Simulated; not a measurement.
# Static equation of state of P2_1/m (COD entry) LaCN2Cl, displaced supercell (120 atoms)

The cell holds 120 atoms: 24 La, 24 C, 48 N and 24 Cl. Cell: a = 10.743 Å, b = 12.124 Å, c = 15.295 Å, α = 90.0°, β = 100.2°, γ = 90.0°. It derives from LaCN2Cl (P2_1/m, COD entry), repeated 2×3×2. The starting structure: P2_1/m (COD entry) LaCN2Cl (cell 5.33, 4.03, 7.545, 90, 100.8, 90), 2 x 3 x 2 conventional cells, biaxial (x, y) strain +2 %; every coordinate displaced by a Gaussian of 0.03 Å.

Calculated with an electronic-structure code: Kohn-Sham DFT, PBE, PAW (set soft_2), plane waves; cutoff 420 eV, Γ point, fixed occupations. Cell and atoms were relaxed first, to V0 = 16.338 Å³ an atom at a residual P0 = 0.007 GPa. The cell was then scaled evenly, and the atoms were relaxed at each volume.

| volume (Å³/atom) | pressure (GPa) |
| --- | --- |
| 14.704 | ? |
| 15.358 | 5.488 |
| 15.848 | 2.503 |
| 16.828 | -2.109 |
| 17.318 | -3.868 |

**Question.** Fit the third-order Birch–Murnaghan equation to the rows given and extrapolate to the withheld row.

**Working.**

Take the Eulerian strain f = ½[(V0/V)^(2/3) − 1] and the normalised pressure F = (P − P0) / [3f(1 + 2f)^(5/2)]. The third-order Birch–Murnaghan equation is then the line F = B0 + (3/2)B0(B′ − 4) f, so u = f and v = F.

```
      u = f  v = F (GPa)
  0.0210566      78.2622
  0.0102566      77.1147
-0.00975640      75.9542
 -0.0190506      74.7092
```

With n = 4: mean u = 6.2657e-4, mean v = 76.5101, Σ(u − ū)² = 0.0010051, Σ(u − ū)(v − v̄) = 0.082827. Slope b = 0.082827 / 0.0010051 = 82.404; intercept a = v̄ − b ū = 76.458.

So B0 = a = 76.5 GPa and B′ = 4 + 2b/(3a) = 4.72. At the withheld volume f = 0.03638, F = a + b f = 79.46 GPa, and P = P0 + 3f(1 + 2f)^(5/2) F.

Prediction at 14.704: 10.34 GPa. The run gave 10.30 GPa, so the fit is high by 0.041 GPa (0.40 % of the value).

B′ = 4.7 lies in the range of 3 to 6 that is common for dense crystals. Among the rows given, the largest miss of the fit is at 17.318, by 0.0093 GPa (0.066 % of the range of the table).

Limits: Static cells at zero temperature; the cell shape is held. The program notes that the SCF threshold of these relaxations is loose for the stress. Only the Γ point is sampled, in a cell whose shortest periodic width is 11 Å.

Wall times in the study that this comes from, which may hold more runs than are used here (PBE, LaCN2Cl, 120 atoms, k-mesh 1×1×1, cutoff 420 eV), all on 4 threads of Intel Xeon Platinum 8488C (Sapphire Rapids), shared host:

| run | runs | wall time |
| --- | --- | --- |
| SCF and DOS | 1 | 36 s |
| relaxation of atoms | 5 | 93 s to 2.5 min each |

[Logs are printed without paths, hosts, clocks, repeated set-up lines and the standing remarks that a program may print on its own settings, such as how far it seeks lower states.]

[Hosts, paths, dates, database ids (printed as entryN), source tags and the programs' standing remarks are cut or masked in the printed files.]
